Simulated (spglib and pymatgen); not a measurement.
The cell below is in an arbitrary setting: basis, origin, orientation and order of atoms are not standard.

```
CELL_PARAMETERS angstrom
     -3.84232    -3.90733    -0.28903
     -2.83780    -1.39473     4.48507
     -1.46448     5.24164     0.70340
ATOMIC_POSITIONS crystal
  Al 0.10844 0.46728 0.85090
  H  0.56422 0.23939 0.07879
  H  0.10844 0.69517 0.62301
  H  0.10844 0.23939 0.07879
  H  0.10844 0.69517 0.07879
  H  0.10844 0.23939 0.62301
  H  0.65266 0.69517 0.62301
  K  0.60844 0.71728 0.10090
  K  0.60844 0.21728 0.60090
  Li 0.10844 0.96728 0.35090
```

Reduce this cell to its standard setting and name the space group.

Cubic, point group m-3m, Pearson symbol cF40; the primitive cell holds 10 atoms. Sites, in one of the equivalent choices of origin:

Space group Fm-3m (No. 225); a = b = c = 7.761 Å, α = β = γ = 90.00°

```csv
atom,site,symmetry,x,y,z
K,8c,-43m,0.2500,0.2500,0.2500
Li,4b,m-3m,0.5000,0.5000,0.5000
Al,4a,m-3m,0.0000,0.0000,0.0000
H,24e,4m.m,0.0000,0.0000,0.2279
```

Structure: Materials Project mp-24411, relaxed with DFT. By spglib and pymatgen, symprec 0.01 Å.
